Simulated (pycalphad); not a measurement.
**Phase fractions of Al-12.56Cu (wt.%)**

CALPHAD calculation (pycalphad, COST 507 light-alloy database (1999)), 1 atm. The database dates from 1999; later assessments differ in places, in temperatures and in the compounds included. Phase fractions are per mole of atoms. Kinetics are ignored, which matters at the lower temperatures.

```
T (°C)  LIQUID  FCC_A1  ALCU_THETA
------  ------  ------  ----------
627      1.000       -           -
602      0.544   0.456           -
577      0.349   0.651           -
552      0.232   0.768           -
527          -   0.877       0.123
502          -   0.866       0.134
477          -   0.857       0.143
452          -   0.850       0.150
427          -   0.845       0.155
402          -   0.841       0.159
377          -   0.838       0.162
352          -   0.835       0.165
327          -   0.833       0.167
302          -   0.832       0.168
277          -   0.830       0.170
252          -   0.830       0.170
227          -   0.829       0.171
202          -   0.828       0.172
177          -   0.828       0.172
152          -   0.828       0.172
127          -   0.828       0.172
```

Database names, with the compositions (at.%) that they take in these runs: ALCU_THETA: Al 67 Cu 32. FCC_A1 is fcc.
